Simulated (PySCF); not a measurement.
Method: PySCF 2.14.0 with PBE-D3(BJ)/def2-TZVP // B3LYP-D3(BJ)/def2-TZVP. Gas-phase values, no solvent. One relaxed conformer stands for a flexible species; it need not be the lowest. 

Reference species (SMILES): `B[C](F)F` (H–B–C–F torsion 180°) (neutral, multiplicity 2).

```yaml
highest_occupied_spin_orbital: -6.03 eV
```

Changed species: `F[CH]F` (radical fragment; the reference has radical fragment).

**Question.** Give the shifts of the highest occupied spin orbital.

**Answer.** the highest occupied spin orbital rises by 0.86 eV, to -5.17 eV.
